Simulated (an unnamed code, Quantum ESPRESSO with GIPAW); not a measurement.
# 1H and 35Cl NMR of BaHClO, calculated, part 2 of 2

Aim: the magnetic shielding tensor of every site in BaHClO and the field gradients at its nuclei.

Quantum ESPRESSO with GIPAW; PBEsol.

So far. Step 3 (Magnetic response): In this run the largest span among the lighter atoms is that of O (site symmetry m), with principal values -40.9, 97.4 and 119.9 ppm. On H the most shielded direction lies 4° off its short bond to O.

## Step 4: Quadrupolar couplings

Level of this step: DFT, PBEsol, plane-wave PAW, default files, scalar-relativistic, field gradients (unnamed code).

2H, 35Cl, 17O and 137Ba have a quadrupole moment, which couples to the field gradient and broadens the lines. The gradient is a property of the ground-state density and needs no response; it is taken from a second code that counts the whole PAW charge. C_Q = eQV_zz/h, with Q = 0.00285783 barn for 2H, -0.08112 barn for 35Cl, -0.02558 barn for 17O, 0.236 barn for 137Ba.

This step: DFT, PBEsol, plane-wave PAW, default files (PAW set soft_2), scalar-relativistic, field gradients (unnamed code), on the same atoms.

input.yaml reads:

```yaml
crystal:
  lattice:
    - [7.481014, 0.0, 0.0]
    - [0.0, 4.463092, 0.0]
    - [0.0, 0.0, 9.381503]
  atoms:
    - { symbol: Ba, position: [0.8081143483, 0.75, 0.8931520614] }
    - { symbol: Ba, position: [0.1918856517, 0.25, 0.1068479386] }
    - { symbol: Ba, position: [0.3081143483, 0.75, 0.6068479386] }
    - { symbol: Ba, position: [0.6918856517, 0.25, 0.3931520614] }
    - { symbol: Cl, position: [0.028281456, 0.75, 0.3356244529] }
    - { symbol: Cl, position: [0.971718544, 0.25, 0.6643755471] }
    - { symbol: Cl, position: [0.471718544, 0.25, 0.8356244529] }
    - { symbol: Cl, position: [0.528281456, 0.75, 0.1643755471] }
    - { symbol: O, position: [0.3539141647, 0.25, 0.4541401928] }
    - { symbol: O, position: [0.1460858353, 0.75, 0.9541401928] }
    - { symbol: O, position: [0.8539141647, 0.25, 0.0458598072] }
    - { symbol: O, position: [0.6460858353, 0.75, 0.5458598072] }
    - { symbol: H, position: [0.2718097125, 0.75, 0.9252634441] }
    - { symbol: H, position: [0.7281902875, 0.25, 0.0747365559] }
    - { symbol: H, position: [0.2281902875, 0.25, 0.4252634441] }
    - { symbol: H, position: [0.7718097125, 0.75, 0.5747365559] }
kpoints:
  mp_grid: { grid: [3, 4, 2] }
scf:
  occupations: { method: fixed }
hamiltonian:
  xc: pbesol
  pseudopotentials: { kind: paw, frozen_core: stored }
output:
  forces: false
  stress: false
  efg:
    quadrupole_moments_barn: { Ba: 0.236, Cl: -0.08112, O: -0.02558, H: 0.00285783 }
```

The run is started by

```
> dft run input.yaml --threads 4 --pin off --max-ram 16384MiB --backend cpu --events-out ev --progress --plain --runs-dir out
```

The program printed:

```text
[... set-up, SCF cycles and energies left out ...]
--- PAW observables at the nuclei: V_zz in 10²¹ V/m², potentials from the cell's mean, atoms counted from 1 ---
  atom   1  Ba V_zz =    +7.859868   η = 0.8383   by run symmetry: allowed   C_q = +44.8520 MHz
  atom   2  Ba V_zz =    +7.859868   η = 0.8383   by run symmetry: allowed   C_q = +44.8520 MHz
  atom   3  Ba V_zz =    +7.859868   η = 0.8383   by run symmetry: allowed   C_q = +44.8520 MHz
  atom   4  Ba V_zz =    +7.859868   η = 0.8383   by run symmetry: allowed   C_q = +44.8520 MHz
  atom   5  Cl V_zz =    +1.924107   η = 0.4300   by run symmetry: allowed   C_q = -3.7741 MHz
  atom   6  Cl V_zz =    +1.924107   η = 0.4300   by run symmetry: allowed   C_q = -3.7741 MHz
  atom   7  Cl V_zz =    +1.924107   η = 0.4300   by run symmetry: allowed   C_q = -3.7741 MHz
  atom   8  Cl V_zz =    +1.924107   η = 0.4300   by run symmetry: allowed   C_q = -3.7741 MHz
  atom   9  O  V_zz =   +13.314745   η = 0.0615   by run symmetry: allowed   C_q = -8.2355 MHz
  atom  10  O  V_zz =   +13.314745   η = 0.0615   by run symmetry: allowed   C_q = -8.2355 MHz
  atom  11  O  V_zz =   +13.314745   η = 0.0615   by run symmetry: allowed   C_q = -8.2355 MHz
  atom  12  O  V_zz =   +13.314745   η = 0.0615   by run symmetry: allowed   C_q = -8.2355 MHz
  atom  13  H  V_zz =    +4.174278   η = 0.0108   by run symmetry: allowed   C_q = +0.2885 MHz
  atom  14  H  V_zz =    +4.174278   η = 0.0108   by run symmetry: allowed   C_q = +0.2885 MHz
  atom  15  H  V_zz =    +4.174278   η = 0.0108   by run symmetry: allowed   C_q = +0.2885 MHz
  atom  16  H  V_zz =    +4.174278   η = 0.0108   by run symmetry: allowed   C_q = +0.2885 MHz
[the lines on potentials at the nuclei are left out]
```

Wall time 4.8 s (4 threads of Arm Neoverse V1, shared host); peak memory 0.82 GiB; 17 s of CPU time.

The coupling of 137Ba on Ba (spin 3/2, C_Q 44.85 MHz) is strong: ν_Q = 3C_Q/[2I(2I−1)] reaches 50 % of the Zeeman splitting at 9.4 T. Second-order theory fails there; such lines are recorded static at high field, or by NQR.

## Step 5: From shieldings to shifts

Spectra are read against a reference compound, and shifts rise as shieldings fall. A slope other than one corrects for the functional's tendency to overstate or understate differences of shielding. For ¹H and ⁷Li, with little paramagnetic shielding, slope and scatter come mostly from geometry, vibration and the shape term.

Reference lines, from the same functional and files: 1H: δ = (29.71 − σ) / 1.204, zero at TMS, fitted to 11 measured values, from Ca(BH4)2, Ca(OH)2, CsH2PO4, LiBH4, LiH, MgH2, NaH, NaOH and NH4H2PO4, with a scatter of 0.61 ppm r.m.s., with σ taken with the shape term of a sphere (9.7 ppm here); 35Cl: δ = (909.6 − σ) / 1.084, zero at aqueous Cl-, fitted to 5 measured values, from AlCl3, CuCl, KCl, LiCl and NaCl, with a scatter of 4.3 ppm r.m.s., with σ taken with the shape term of a sphere (9.7 ppm here). Kinds of site that fitted badly were split off after the misses were seen, so the scatter is that of the points kept.

Covalently bonded atoms count as neighbours within 1.18 times the sum of their radii. Otherwise a cation's neighbours lie within 1.2 times its shortest bond (1.3 for large cations, each anion's radius taken off where they differ), and an anion's are the cations that count it.

```
site  atom no.  atoms in cell            surroundings     bonds (Å)  δ_iso (ppm)  C_Q (MHz)   η_Q
  Ba         1              4                 BaO3Cl5  2.59 to 3.41            -       44.9  0.84
  Cl         5              4            bound to Ba5  3.29 to 3.41        110.5      -3.77  0.43
   O         9              4  hydroxyl; 4 neighbours  0.98 to 2.67            -      -8.24  0.06
   H        13              4              bound to O         0.979         0.93      0.288  0.01
```

Simulated spectrum, 1H MAS at 100 kHz, 11.7 T (498.2 MHz), lines broadened by 0.5 ppm; rigid lattice, with dipolar and J couplings left out: a single narrow line at 0.93 ppm.

Simulated spectrum: 35Cl fast MAS, 14.1 T (58.9 MHz), central transition to second order, lines broadened by 3.6 ppm; rigid lattice, with dipolar and J couplings and satellite transitions left out.

δ (ppm), intensity and a bar:
```
      123       0.00 
      114       0.00 
      104       0.01 
       95       0.33 ##########
       86       0.37 ###########
       77       0.40 ############
       68       0.43 #############
       59       0.48 ##############
       50       0.55 ################
       40       0.70 #####################
       35       0.90 ###########################
       32       0.74 ######################
       22       0.59 ##################
       13       0.54 ################
        4       0.52 ################
       -5       0.52 ################
      -14       0.54 ################
      -24       0.60 ##################
      -32       0.81 ########################
      -35       1.00 ##############################
      -42       0.51 ###############
      -51       0.37 ###########
      -60       0.33 ##########
      -69       0.29 #########
      -79       0.26 ########
      -88       0.24 #######
      -97       0.08 ###
     -106       0.08 ##
     -115       0.07 ##
     -124       0.07 ##
     -133       0.07 ##
     -143       0.07 ##
     -151       0.06 ##
     -161       0.00 
     -170       0.00 
     -179       0.00
```

Most prominent maxima (ppm: height): 35: 0.90, -35: 1.00.

Simulated spectrum: 17O fast MAS, 23.5 T (135.7 MHz), central transition to second order, lines broadened by 1.5 ppm; the axis counts ppm from the isotropic position of O, as −Δσ; rigid lattice, with dipolar and J couplings and satellite transitions left out.

(offset (ppm), intensity): (1.0, 0.00), (-1.0, 0.00), (-3.0, 0.01), (-5.0, 0.02), (-6.8, 0.34), (-8.8, 1.00), (-10.8, 0.64), (-12.7, 0.51), (-14.6, 0.44), (-16.6, 0.40), (-18.5, 0.38), (-20.5, 0.36), (-22.5, 0.36), (-24.5, 0.36), (-26.3, 0.37), (-28.3, 0.40), (-30.3, 0.45), (-32.1, 0.57), (-33.8, 0.80), (-34.1, 0.77), (-36.1, 0.17), (-37.9, 0.08), (-39.9, 0.07), (-41.9, 0.06), (-43.9, 0.06), (-45.7, 0.06), (-47.7, 0.05), (-49.7, 0.05), (-51.6, 0.05), (-53.6, 0.05), (-55.5, 0.02), (-57.4, 0.00), (-59.4, 0.00), (-61.4, 0.00), (-63.2, 0.00)

Most prominent maxima (ppm: height): -8.8: 1.00, -33.8: 0.80.

## Step 6: Summary of results

| Item | Value |
| --- | --- |
| 1H shift | 0.93 ppm |
| 2H size of C_Q | 0.288 MHz |
| 35Cl shift | 110.5 ppm |
| 35Cl size of C_Q | 3.77 MHz |
| 17O shielding without shape term | 58.8 ppm |
| 17O size of C_Q | 8.24 MHz |
| 137Ba shielding without shape term | 5024 ppm |
| 137Ba size of C_Q | 44.85 MHz |

What this shows: 1H has one site (bound to O), with isotropic shift 0.93 ppm. 35Cl has one site (bound to Ba5), with isotropic shift 110.5 ppm and C_Q -3.77 MHz. No sound run at another cutoff or mesh is at hand, so convergence rests on the f-sum rule and on experience with these files. Spin-orbit coupling is missing, which matters for Ba; it can also move field gradients at such atoms, by some per cent and up to a factor of two. The scalar-relativistic files are used with non-relativistic response operators, which weighs most on the heavy atoms' own shieldings. Hydrogen's values are less sure: spans of ¹H carry errors of some ppm on PAW files, the bulk susceptibility matters on its narrow scale, and it is treated as a fixed classical nucleus at 0 K. In PBE checks against another PAW code, field gradients made this way came out (cores as stored) 4 to 9 % larger on O (three silicas and corundum) and 6 % smaller on Al (corundum alone). This build of gipaw.x prints that it is not audited and that its numbers are no references by themselves. It also reports spline_ps as false although the input sets it; why was not traced. The field gradients use PAW files made for PBE. Without spin-orbit coupling, gradients at and beside the heavy atoms are unsure.

[Banner, clock, file and message-heading lines were taken out of the pw.x and gipaw.x logs.]

[Logs are printed without paths, hosts, clocks, repeated set-up lines and the standing remarks that a program may print on its own settings, such as how far it seeks lower states.]

[Hosts, paths, dates, database ids (printed as entryN), source tags and the programs' standing remarks are cut or masked in the printed files.]

[Where no reference line passes its bar on scatter, no shift is given, so a measured shift of this compound may stand uncompared.]

[This study's Quantum ESPRESSO runs used a patched development version (8.0dev).]
